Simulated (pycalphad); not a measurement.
Effect of Zr content in Sn-Zr

Computed with pycalphad from the COST 507 light-alloy database (1999), at 1 atm. The database dates from 1999; later assessments differ in places, in temperatures and in the compounds included. Amounts are mole fractions of atoms.

| alloy | liquidus (K) | first solid | solidus (K) | phases at 850 K |
|---|---|---|---|---|
| Sn-20.92Zr (at.%) | [?] | SN3ZR5 | [?] | [?] |
| Sn-41.85Zr (at.%) | 1937 | SN3ZR5 | 1433 | SN2ZR 0.71, SN3ZR5 0.29 |
| Sn-83.7Zr (at.%) | 1875 | bcc | 1869 | SNZR4 0.81, hcp 0.19 |

**Question.** What belongs in the gaps?

**Answer.** 
- Sn-20.92Zr (at.%), liquidus (K): 1485
- Sn-20.92Zr (at.%), solidus (K): 502
- Sn-20.92Zr (at.%), phases at 850 K: SN2ZR 0.60, liquid 0.40

Database names, with the compositions (at.%) that they take in these runs: SN3ZR5: Zr 62 Sn 38; SN2ZR: Sn 67 Zr 33; SNZR4: Zr 80 Sn 20.
